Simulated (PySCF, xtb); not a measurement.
Homolysis of single bonds, series HS-X. Gas-phase values, no solvent. One relaxed conformer stands for each flexible species; it need not be the lowest. Strings in code marks are SMILES.

Quantity: homolytic bond dissociation enthalpy at 298 K (no spin–orbit term), in kcal/mol. Thermal and zero-point terms are GFN2-xTB rigid-rotor harmonic values (xtb).

Case: Si–S bond of `C[Si](C)(C)S` (C–Si–S–H torsion 180°), giving `C[Si](C)C` and `[SH]`. Geometry of `C[Si](C)(C)S` (neutral, multiplicity 1, Å):

```xyz
15

C     -0.3019    -1.7522     0.6327
Si     0.0079     0.0532     0.2487
C     -1.4176     0.7890    -0.7185
C      1.6054     0.2732    -0.7047
S      0.1611     1.0030     2.1914
H     -0.3953    -2.3243    -0.2936
H      0.5190    -2.1802     1.2109
H     -1.2234    -1.8829     1.2029
H     -1.5194     0.2953    -1.6889
H     -2.3573     0.6749    -0.1760
H     -1.2623     1.8545    -0.9006
H      2.4492    -0.1453    -0.1540
H      1.5463    -0.2278    -1.6748
H      1.8138     1.3296    -0.8865
H      0.3744     2.2401     1.7111
```

Q: Estimate the homolytic bond dissociation enthalpy at 298 K (no spin–orbit term) that PBE-D3(BJ)/def2-TZVP // B3LYP-D3(BJ)/def2-TZVP (PySCF) returns for this input.

A: 93.1 kcal/mol.
